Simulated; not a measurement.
# Unnamed-code run on Al2Si2H4O9 (P1, 17 atoms in the cell): self-consistent single point

Method: LDA (PW92), default PAW files made with PBE (plane waves; the unnamed code).

Input as run:

Input for the unnamed code:
```yaml
# Al2Si2H4O9
crystal:
  lattice:
    - [5.15241700, 0.00000000, 0.00000000]
    - [2.56144800, 4.47186200, 0.00000000]
    - [0.74394500, 1.78487600, 7.13314300]
  atoms:
    - { symbol: Al, position: [0.99273500, 0.19958300, 0.47829400] }
    - { symbol: Al, position: [0.65932800, 0.87845600, 0.45970900] }
    - { symbol: Si, position: [0.66744200, 0.67164200, 0.09579600] }
    - { symbol: Si, position: [0.34721700, 0.32114000, 0.09561200] }
    - { symbol: O, position: [0.69231700, 0.61108400, 0.31569200] }
    - { symbol: O, position: [0.33065200, 0.21537600, 0.32390100] }
    - { symbol: O, position: [0.01691700, 0.49004800, -0.01123400] }
    - { symbol: O, position: [0.44165600, 0.57952900, 0.02984900] }
    - { symbol: O, position: [0.52430800, 0.04059400, 0.00368000] }
    - { symbol: O, position: [0.94081900, 0.97959300, 0.32177100] }
    - { symbol: O, position: [0.32441200, 0.88556900, 0.60819000] }
    - { symbol: O, position: [0.95431400, 0.49277900, 0.59861400] }
    - { symbol: O, position: [0.71906400, 0.12132100, 0.60603000] }
    - { symbol: H, position: [0.12992700, 0.78854400, 0.32861200] }
    - { symbol: H, position: [0.32650300, 0.76649200, 0.74183400] }
    - { symbol: H, position: [0.00751300, 0.45801000, 0.72442100] }
    - { symbol: H, position: [0.62547600, 0.14593900, 0.73182900] }
basis:
  ecutwfc: 420.0 eV
kpoints:
  mp_grid:
    grid: [4, 4, 3]
hamiltonian:
  xc: lda
  pseudopotentials:
    kind: paw
scf:
  occupations:
    method: fermi_dirac
    width: 0.1 eV
output:
  forces: true
  eigenvalues: true
  stress: true
```

The program printed (abridged):

```
WARN dft: RAYON_NUM_THREADS=1 ignored (pool sized by the plan → 1); use --threads N
Pseudopotentials: kind: paw
Pseudopotential: Al, paw, valence charge 3
Pseudopotential: Si, paw, valence charge 4
Pseudopotential: O, paw, valence charge 6
Pseudopotential: H, paw, valence charge 1
Crystal: 17 atoms, lattice volume = 164.354 Å³
Basis set: ecut = 420 eV, 3223 PW (Γ)
Bands: 53, of which v1, the nominal top of the filled ones, is band 36 counted from 1 (35 counted from 0)
Symmetry: 1 space group operations
Space group: P1 (ITA 1), of the structure as read, at distance tolerance 5.5e-5 Å
k-points: 26 of 48 (time reversal used)
PAW frozen core: Al, regenerated for the run's functional, and the local potential with it
PAW frozen core: Si, regenerated for the run's functional, and the local potential with it
PAW frozen core: O, regenerated for the run's functional, and the local potential with it
Initial density: superposition of atomic densities (neutral atoms: chi_scale 0, normalization atom), corrected by the library's trained network
Initial wavefunctions: pseudopotential atomic-orbital guess
Eigensolver: davidson
Functional: x = slater, c = lda
SCF iter   1: F=—  HF=-7318.885774 eV  |F-HF|=—  |Δ(HF+E_count)|=         —  Δρ=1.35e-2  dr2=2.63e-1  ethr=1.77e-3  ⟨swp⟩=7.0  Hψ=7076  notcnv=0  defer=85
all-band conjugate gradients solve this SCF's bands
preconditioner: auto → Resta (q_TF=auto, 2.378 Å⁻¹)
SCF iter   2: F=—  HF=-7318.808522 eV  |F-HF|=—  |Δ(HF+E_count)|=   7.73e-2  Δρ=4.27e-3  dr2=1.51e-2  ethr=3.65e-4  ⟨swp⟩=2.5  Hψ=2518  notcnv=0  defer=253
SCF iter   3: F=—  HF=-7318.804201 eV  |F-HF|=—  |Δ(HF+E_count)|=   4.32e-3  Δρ=1.88e-3  dr2=4.31e-3  ethr=2.10e-5  ⟨swp⟩=2.5  Hψ=1866  notcnv=0  defer=253
SCF iter   4: F=—  HF=-7318.802924 eV  |F-HF|=—  |Δ(HF+E_count)|=   1.28e-3  Δρ=4.62e-4  dr2=2.90e-4  ethr=5.98e-6  ⟨swp⟩=2.2  Hψ=1823  notcnv=0  defer=253
SCF iter   5: F=—  HF=-7318.802897 eV  |F-HF|=—  |Δ(HF+E_count)|=   2.66e-5  Δρ=1.76e-4  dr2=5.75e-5  ethr=4.03e-7  ⟨swp⟩=2.0  Hψ=1871  notcnv=0  defer=253
SCF iter   6: F=—  HF=-7318.802903 eV  |F-HF|=—  |Δ(HF+E_count)|=   5.50e-6  Δρ=4.52e-5  dr2=6.30e-6  ethr=7.99e-8  ⟨swp⟩=2.4  Hψ=1836  notcnv=0  defer=253
SCF iter   7: F=—  HF=-7318.802905 eV  |F-HF|=—  |Δ(HF+E_count)|=   2.51e-6  Δρ=3.24e-5  dr2=1.52e-6  ethr=8.76e-9  ⟨swp⟩=2.0  Hψ=1799  notcnv=0  defer=253
SCF iter   8: F=—  HF=-7318.802905 eV  |F-HF|=—  |Δ(HF+E_count)|=   7.25e-8  Δρ=8.03e-6  dr2=1.04e-7  ethr=2.11e-9  ⟨swp⟩=2.1  Hψ=1921  notcnv=0  defer=253
SCF iter   9: F=-7318.802905 eV  HF=-7318.802905 eV  |F-HF|=2.79e-9  |Δ(HF+E_count)|=   2.38e-8  Δρ=2.01e-6  dr2=9.00e-9  ethr=1.39e-10  ⟨swp⟩=15.7  Hψ=7654  notcnv=0
SCF 1 converged in 9 iterations: F = -7318.802905 eV  dr2 = 9.00e-9
SCF converged after 9 iterations
Free energy (F): -7318.802905 eV
Harris-Foulkes:  -7318.802905 eV  (|F-HF|=2.79e-9)
Internal energy: -7318.802905 eV  (E = F + TS)
E sigma→0 (E₀):  -7318.802905 eV
Fermi energy:    5.491527 eV
--- Per-component energies (eV) ---
  E_band       = -296.753753
  E_kinetic    = 1787.690629
  E_local      = -4334.369688  (includes V_loc(G=0)·N_el)
  E_nonlocal   = 527.777036
  E_hartree    = 1561.461563
  E_xc         = -880.270352
  E_vxc        = -1043.780372  (∫ρ·V_xc dr)
  E_paw        = -3193.376543  (= ΣΔE_a)
  E_vpaw       = -357.012664  (= ΣTr[D̂ρ^β])
  E_aug_tail   = 0.018717  (compensation charges beyond the density's cutoff)
  E_ewald      = -2788.886655
  E_core_change = 1.152388  (= ΣΔE_core)
  E_smearing   = -0.000000  (= −TS)
  E_closure    = 0.000000  (closes the sum)
  Σ components = -7318.802905   (vs F -7318.802905, Δ=0.00e0)
--- Forces (eV/Å), atoms counted from 1 ---
  atom   1  Al     0.36816694     0.70485310     0.33494796
  atom   2  Al     0.46502595     0.33385686     2.41603749
  atom   3  Si     2.29509814    -1.32398714    -2.09175368
  atom   4  Si    -2.57350407     1.27893472     1.22738606
  atom   5  O      0.26197987    -0.69988865     0.35950562
  atom   6  O     -0.16778014     0.24567793    -1.56546409
  atom   7  O     -2.26160924     1.83180007     1.76909304
  atom   8  O      1.29940458     0.32606464    -0.46125307
  atom   9  O      0.79747837    -1.99475526    -0.79954943
  atom  10  O     -0.00847195     0.44698530    -0.05176153
  atom  11  O      0.48400869    -1.08354266     1.37995135
  atom  12  O     -0.84857630     0.30590672    -2.21014857
  atom  13  O     -1.75970656    -0.35653300     1.18233131
  atom  14  H      0.08872416    -0.17049048     0.00270379
  atom  15  H      0.39132722     0.49566363    -1.73643085
  atom  16  H      0.53994518     0.16399312     1.71873216
  atom  17  H      0.62849251    -0.50454541    -1.47430597
  max |Σ_I F_I| component: 2.16e-5 eV/Å
--- Stress (GPa, compression-positive) ---
       -3.515944       2.748108       2.544995
        2.748108      -0.807694      -1.513048
        2.544995      -1.513048      -4.103909
  P = ⅓ Tr σ = -2.8092 GPa (-28.092 kbar)
  The stress holds the Pulay correction. Without it, at fixed plane waves, as pw.x and ABINIT print it: P = -3.7662 GPa
--- Band table (eV; the first three rows and the last of 26) ---
  k-point 0: bands = ["-17.2773", "-15.6539", "-15.5339", "-14.7361", "-14.5473", "-14.3874", "-14.3453", "-13.7630", "-13.4975", "-6.8710", "-4.1004", "-3.5848", "-3.3955", "-3.1265", "-2.9066", "-2.7961", "-2.4758", "-1.6009", "-1.2472", [...]
  k-point 1: bands = ["-17.2663", "-15.6603", "-15.5761", "-14.7320", "-14.5611", "-14.4498", "-14.2152", "-13.7692", "-13.4990", "-6.8687", "-4.4638", "-3.5241", "-3.4435", "-3.1422", "-2.8930", "-2.6581", "-1.9209", "-1.5215", "-1.2765", [...]
  k-point 2: bands = ["-17.0839", "-15.9305", "-15.4249", "-14.8710", "-14.5745", "-14.4029", "-14.2594", "-13.8183", "-13.5190", "-6.3770", "-4.1622", "-3.6964", "-3.5088", "-3.4058", "-2.6848", "-2.4890", "-2.2117", "-1.7231", "-1.2231", [...]
  k-point 25: bands = ["-16.6719", "-16.4518", "-15.2272", "-14.9510", "-14.6047", "-14.5718", "-14.1325", "-13.7656", "-13.6374", "-5.4458", "-4.9201", "-3.9127", "-3.8127", "-3.2460", "-2.5462", "-2.0429", "-1.7471", "-1.6366", "-1.3398", [...]
```

The run converged in 9 iterations.

The starting cell comes from a database of published, mostly measured structures (it also holds non-ambient and calculated ones), without a prior relaxation at this level. Its atoms were displaced at random from the sites of space group no. 1. Forces in this geometry exceed 1 eV/Å. The unnamed code's pressure includes its estimate of the finite-basis (Pulay) stress. Without the estimate this run gives -3.77 GPa.
